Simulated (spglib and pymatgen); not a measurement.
Space group P-3m1 (No. 164); a = b = 4.2070 Å, c = 7.0876 Å, α = β = 90.00°, γ = 120.00°

```json
[
 {"atom": "Eu", "site": "1a", "symmetry": "-3m.", "x": "0.0000", "y": "0.0000", "z": "0.0000"},
 {"atom": "Zn", "site": "2d", "symmetry": "3m.", "x": "0.6667", "y": "0.3333", "z": "0.3675"},
 {"atom": "As", "site": "2d", "symmetry": "3m.", "x": "0.3333", "y": "0.6667", "z": "0.2670"}
]
```

Task: List all atoms of the conventional cell.

Result: 5 atoms, in fractional coordinates:

```tsv
atom	x	y	z
Eu	0.0000	0.0000	0.0000
Zn	0.3333	0.6667	0.6325
Zn	0.6667	0.3333	0.3675
As	0.3333	0.6667	0.2670
As	0.6667	0.3333	0.7330
```

Structure: Materials Project mp-1017559, relaxed with DFT. By spglib and pymatgen, symprec 0.01 Å.
